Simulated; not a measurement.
Method: B3LYP-D3(BJ)/def2-TZVP run with an electronic-structure code. No frequencies were computed at this level.

Input for the program:
```yaml
crystal:
  periodic: [false, false, false]
  atoms:
    - { symbol: O, position_ang: [-1.851349, -0.851634, -1.21153] }
    - { symbol: C, position_ang: [-1.503421, 0.1309, -0.601113] }
    - { symbol: C, position_ang: [-0.168147, 0.38155, -0.091261] }
    - { symbol: C, position_ang: [0.817554, -0.509798, -0.275317] }
    - { symbol: O, position_ang: [2.076308, -0.401614, 0.138618] }
    - { symbol: H, position_ang: [-2.222802, 0.944337, -0.381967] }
    - { symbol: H, position_ang: [0.004819, 1.307456, 0.439963] }
    - { symbol: H, position_ang: [0.630213, -1.432783, -0.809106] }
    - { symbol: H, position_ang: [2.216817, 0.431582, 0.612353] }
basis:
  gaussian: { orbitals: def2-tzvp }
hamiltonian:
  xc: b3lyp
  dispersion: d3bj
relax:
  max_steps: 150
```

Output:

```
Functional definition: B3LYP
1018 factors; their error is unknown
mean field evaluation 1: about -7264.1756 eV, gradient 6.6e1 eV
mean field evaluation 2: about -7255.2836 eV, gradient 9.5e1 eV
mean field evaluation 4: about -7272.3389 eV, gradient 4.8e0 eV
mean field evaluation 8: about -7272.3770 eV, gradient 1.6e-1 eV
mean field evaluation 16: about -7272.3725 eV, gradient 4.1e-4 eV
mean field -7272.37250874 eV, -267.2547603051 hartree, gradient 2.3e-5 eV, S^2 0.000000; 0 other end points of the search recorded, 0 dependent functions left out
reference -7272.37274818 eV, -267.2547691043 hartree; 19, 19 occupied and 160, 160 virtual orbitals, 1018 factors
relax step   1: F+E_penalty+E_count = -7272.64017796 eV  Δ(F+E_penalty+E_count) = +0.000e0 eV  max|allowed force component| = 4.311e-1 eV/Å  Δτ_max = 0.0000 Å  (31 SCF iters, accepted)
these checks for a lower state are left out or cut short: starts, cluster_reference, orbital_swaps, neighbouring_geometries, increment
1018 factors; their error is unknown
mean field -7272.37862600 eV, -267.2549851101 hartree, gradient 2.3e-5 eV, S^2 0.000000; 0 other end points of the search recorded, 0 dependent functions left out
reference -7272.37886577 eV, -267.2549939218 hartree; 19, 19 occupied and 160, 160 virtual orbitals, 1018 factors
relax step   2: F+E_penalty+E_count = -7272.64577250 eV  Δ(F+E_penalty+E_count) = -5.595e-3 eV  max|allowed force component| = 2.229e-1 eV/Å  Δτ_max = 0.0115 Å  (36 SCF iters, accepted)
these checks for a lower state are left out or cut short: starts, cluster_reference, orbital_swaps, neighbouring_geometries, increment
1018 factors; their error is unknown
mean field evaluation 32: about -7272.3799 eV, gradient 2.3e-5 eV
mean field -7272.37989369 eV, -267.2550316971 hartree, gradient 2.3e-5 eV, S^2 0.000000; 0 other end points of the search recorded, 0 dependent functions left out
reference -7272.38013361 eV, -267.2550405140 hartree; 19, 19 occupied and 160, 160 virtual orbitals, 1018 factors
relax step   3: F+E_penalty+E_count = -7272.64682686 eV  Δ(F+E_penalty+E_count) = -1.054e-3 eV  max|allowed force component| = 5.702e-2 eV/Å  Δτ_max = 0.0077 Å  (34 SCF iters, accepted)
these checks for a lower state are left out or cut short: starts, cluster_reference, orbital_swaps, neighbouring_geometries, increment
1018 factors; their error is unknown
mean field -7272.37992911 eV, -267.2550329986 hartree, gradient 2.3e-5 eV, S^2 0.000000; 0 other end points of the search recorded, 0 dependent functions left out
reference -7272.38016901 eV, -267.2550418150 hartree; 19, 19 occupied and 160, 160 virtual orbitals, 1018 factors
relax step   4: F+E_penalty+E_count = -7272.64688999 eV  Δ(F+E_penalty+E_count) = -6.313e-5 eV  max|allowed force component| = 1.052e-2 eV/Å  Δτ_max = 0.0016 Å  (36 SCF iters, accepted)
these checks for a lower state are left out or cut short: starts, cluster_reference, orbital_swaps, neighbouring_geometries, increment
1018 factors; their error is unknown
mean field -7272.37991248 eV, -267.2550323876 hartree, gradient 2.3e-5 eV, S^2 0.000000; 0 other end points of the search recorded, 0 dependent functions left out
reference -7272.38015236 eV, -267.2550412030 hartree; 19, 19 occupied and 160, 160 virtual orbitals, 1018 factors
relax step   5: F+E_penalty+E_count = -7272.64689942 eV  Δ(F+E_penalty+E_count) = -9.422e-6 eV  max|allowed force component| = 4.684e-3 eV/Å  Δτ_max = 0.0019 Å  (35 SCF iters, accepted)
1018 factors; their error is unknown
mean field evaluation 64: about -7272.3795 eV, gradient 5.3e-1 eV
mean field -7272.37991248 eV, -267.2550323876 hartree, gradient 2.3e-5 eV, S^2 0.000000; 1 other end points of the search recorded, 0 dependent functions left out
reference -7272.38015236 eV, -267.2550412030 hartree; 19, 19 occupied and 160, 160 virtual orbitals, 1018 factors
Total energy: -7272.64713930 eV, -267.2648527918 hartree
Atom 0 at    -1.858316    -0.853218    -1.214648 Å, force    -0.000968     0.000591     0.000225 eV/Å
Atom 1 at    -1.510746     0.134555    -0.601295 Å, force    -0.002040    -0.002500    -0.002224 eV/Å
Atom 2 at    -0.165201     0.384848    -0.088836 Å, force     0.002904     0.003936     0.002639 eV/Å
Atom 3 at     0.817619    -0.509277    -0.275000 Å, force     0.000123     0.000784     0.000698 eV/Å
Atom 4 at     2.087006    -0.405367     0.139910 Å, force    -0.000909    -0.004263    -0.003045 eV/Å
Atom 5 at    -2.240486     0.941473    -0.388030 Å, force     0.000833     0.000032     0.000138 eV/Å
Atom 6 at     0.012952     1.312846     0.444788 Å, force    -0.000617    -0.001320    -0.000440 eV/Å
Atom 7 at     0.636882    -1.434126    -0.807810 Å, force    -0.000325    -0.001944    -0.000883 eV/Å
Atom 8 at     2.220281     0.428262     0.611561 Å, force     0.001000     0.004684     0.002890 eV/Å
Dipole moment:     0.478137     0.538986     0.416521 e Å
```

Cost: about 30 core-seconds (a rough figure).
